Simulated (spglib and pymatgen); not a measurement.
Eu(AlGa)2 in I4/mmm

Space group I4/mmm (No. 139); a = b = 4.272 Å, c = 10.961 Å, α = β = γ = 90.00°

```json
[
 {"atom": "Eu", "site": "2a", "symmetry": "4/mmm", "x": "0.0000", "y": "0.0000", "z": "0.0000"},
 {"atom": "Al", "site": "4d", "symmetry": "-4m2", "x": "0.0000", "y": "0.5000", "z": "0.2500"},
 {"atom": "Ga", "site": "4e", "symmetry": "4mm", "x": "0.0000", "y": "0.0000", "z": "0.3859"}
]
```

Problem. List all atoms of the conventional cell.

Solution. 10 atoms, in fractional coordinates:

```csv
atom,x,y,z
Eu,0.0000,0.0000,0.0000
Eu,0.5000,0.5000,0.5000
Al,0.0000,0.5000,0.2500
Al,0.0000,0.5000,0.7500
Al,0.5000,0.0000,0.2500
Al,0.5000,0.0000,0.7500
Ga,0.0000,0.0000,0.3859
Ga,0.0000,0.0000,0.6141
Ga,0.5000,0.5000,0.1141
Ga,0.5000,0.5000,0.8859
```

Structure: Materials Project mp-20867, relaxed with DFT. (spglib and pymatgen; tolerance 0.01 Å.)
